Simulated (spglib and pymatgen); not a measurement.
Simulated powder pattern, Cu Kα, λ = 1.54184 Å (kinematic, ideal powder, no thermal factors, no anomalous dispersion; the 14 strongest lines at most, above 1 %, up to 2θ = 90°):

```
2θ (°)  I/Imax (%)
------  ----------
27.51           21
31.00           46
32.94          100
35.95           32
37.66          7.5
49.55          7.9
53.05          8.5
55.15           43
56.39           13
65.75           15
68.71          8.9
81.79          7.6
82.82           13
84.54           13
```

Problem. Pick the candidate that matches the pattern.
A. Nd3Sb5Pd6, Pmmn, origin choice 1 (No. 59), a = 4.4487 Å, b = 13.4646 Å, c = 10.1997 Å, α = β = γ = 90.00°
B. Tb4CdPd, F-43m (No. 216), a = b = c = 13.7051 Å, α = β = γ = 90.00°
C. Nd6Zn4Pd13, Im-3m (No. 229), a = b = c = 9.7081 Å, α = β = γ = 90.00°
D. Nd4CdPd, F-43m (No. 216), a = b = c = 14.1309 Å, α = β = γ = 90.00°

Solution. D, Nd4CdPd, F-43m (No. 216), a = b = c = 14.1309 Å, α = β = γ = 90.00°

Other candidates: Nd3Sb5Pd6, DFT-relaxed, Materials Project mp-542565; Nd6Zn4Pd13, DFT-relaxed, Materials Project mp-1190606; Tb4CdPd, DFT-relaxed, Materials Project mp-1208476.

Coordinates from mp-1209976 of the Materials Project (computed, not measured). Analysis: spglib and pymatgen, 0.01 Å.
